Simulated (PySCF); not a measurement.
Gas-phase reaction: GeCl₂ + 4 F → GeF₄ + 2 Cl

Computed with PySCF and rigid-rotor harmonic-oscillator thermochemistry at 1 bar. † marks an energy on the PBE0/def2-TZVP geometry and frequencies; other levels use their own. MP2 and CCSD(T) freeze the core. 6-31G* has spherical d functions here. Open shells (unrestricted): F (multiplicity 2), Cl (multiplicity 2); the rest are closed-shell singlets. Spin-orbit splitting is ignored; it lowers the true energy and changes the entropy of F, Cl. Ge: all electrons, no relativistic terms. MP2 isn't extrapolated to the basis-set limit. CCSD(T) isn't extrapolated to the basis-set limit.

```json
[
 {"level": "CCSD(T)/def2-TZVPP†", "ΔH°(298 K), kJ": "…"},
 {"level": "HF/6-31G*", "ΔH°(298 K), kJ": "…"},
 {"level": "MP2/def2-TZVPP†", "ΔH°(298 K), kJ": "…"},
 {"level": "PBE/def2-TZVP†", "ΔH°(298 K), kJ": "-1109"},
 {"level": "PBE0/def2-SVP†", "ΔH°(298 K), kJ": "-1043"},
 {"level": "LDA/def2-TZVP†", "ΔH°(298 K), kJ": "-1319"},
 {"level": "ωB97M-V/def2-TZVP†", "ΔH°(298 K), kJ": "…"},
 {"level": "ωB97X-V/def2-TZVP†", "ΔH°(298 K), kJ": "-1103"}
]
```

**Question.** What belongs in the gaps?

**Answer.** 
- CCSD(T)/def2-TZVPP†, ΔH°(298 K), kJ: -1106
- HF/6-31G*, ΔH°(298 K), kJ: -732
- MP2/def2-TZVPP†, ΔH°(298 K), kJ: -1195
- ωB97M-V/def2-TZVP†, ΔH°(298 K), kJ: -1079
